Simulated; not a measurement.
Gas-phase reaction in SMILES: FC(F)(F)CCl → [CH2]Cl (CH2Cl) + F[C](F)F (the C-C bond breaks)

Wanted: bond dissociation energy (electronic), in kcal/mol. Set-up: dispersion terms only where a functional's name holds one; open shells spin-unrestricted; no spin-orbit coupling; valence correlation only; non-relativistic. Basis-set limits of correlation are two-point, X^-3; Hartree-Fock from the larger set. [CCSD(T)-MP2]/basis is that difference in the basis named. Ab initio and DFT rows: single points at B3LYP-D3(BJ) geometries.

```tsv
species	coefficient	E at HF/STO-3G, Eh	E at wB97M-V/def2-TZVPD, Eh
FC(F)(F)CCl	-1	-824.67687	-837.21876
[CH2]Cl (CH2Cl)	+1	-493.07775	-499.42208
F[C](F)F	+1	-331.47681	-337.63754
```

Coupled cluster is a level with limits of its own, used here on species with T1 under 0.025 (0.045 for open shells) and stable references: RI-MP2/CBS(aug-cc-pV(T+d)Z,aug-cc-pV(Q+d)Z)+[CCSD(T)-MP2]/aug-cc-pV(T+d)Z. Value to compare with, RI-MP2/CBS(aug-cc-pV(T+d)Z,aug-cc-pV(Q+d)Z)+[CCSD(T)-MP2]/aug-cc-pV(T+d)Z: 100.3 kcal/mol. 1 Eh = 627.5095 kcal/mol.

**Question.** Compute it at each level from the table, and compare with RI-MP2/CBS(aug-cc-pV(T+d)Z,aug-cc-pV(Q+d)Z)+[CCSD(T)-MP2]/aug-cc-pV(T+d)Z.

**Answer.** 
- HF/STO-3G: the sum of coefficient times E is 0.12231 Eh, or 76.75 kcal/mol. Result: 76.8 kcal/mol. Its difference against RI-MP2/CBS(aug-cc-pV(T+d)Z,aug-cc-pV(Q+d)Z)+[CCSD(T)-MP2]/aug-cc-pV(T+d)Z is -23.5 kcal/mol.
- wB97M-V/def2-TZVPD: the sum of coefficient times E is 0.15914 Eh, or 99.86 kcal/mol. Result: 99.9 kcal/mol. Its difference against RI-MP2/CBS(aug-cc-pV(T+d)Z,aug-cc-pV(Q+d)Z)+[CCSD(T)-MP2]/aug-cc-pV(T+d)Z is -0.4 kcal/mol.
